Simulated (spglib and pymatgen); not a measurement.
Space group P6/mmm (No. 191); a = 8.0304 Å, b = 8.0304 Å, c = 4.2204 Å, α = 90.00°, β = 90.00°, γ = 120.00°

```
atom  site  symmetry       x       y       z
----  ----  --------  ------  ------  ------
Ce      3f       mmm  0.0000  0.5000  0.0000
Ce      1a     6/mmm  0.0000  0.0000  0.0000
Co      2d      -6m2  0.3333  0.6667  0.5000
Si      6m       mm2  0.1708  0.3417  0.5000
```

In the conventional cell, repeated periodically, the Co atom at (0.3333, 0.6667, 0.5000) of the first cell is replaced by Sc; no atom relaxes.

Task: What space group results, and how do the sites split?

Result: Hexagonal, point group -6m2 (order 12, from 24), Pearson symbol hP12. (No energy is implied.) Sites in one of the equivalent settings:

Space group P-6m2 (No. 187); a = b = 8.0304 Å, c = 4.2204 Å, α = β = 90.00°, γ = 120.00°

| atom | site | symmetry | x | y | z |
|---|---|---|---|---|---|
| Ce | 3j | mm2 | 0.0000 | 0.5000 | 0.0000 |
| Ce | 1a | -6m2 | 0.0000 | 0.0000 | 0.0000 |
| Co | 1f | -6m2 | 0.6667 | 0.3333 | 0.5000 |
| Sc | 1d | -6m2 | 0.3333 | 0.6667 | 0.5000 |
| Si | 3k | mm2 | 0.1708 | 0.3417 | 0.5000 |
| Si | 3k | mm2 | 0.3417 | 0.1708 | 0.5000 |

The structure is the DFT-relaxed one (GGA, GGA+U or r2SCAN) of Materials Project entry mp-20355. Worked out with spglib and pymatgen to 0.01 Å.
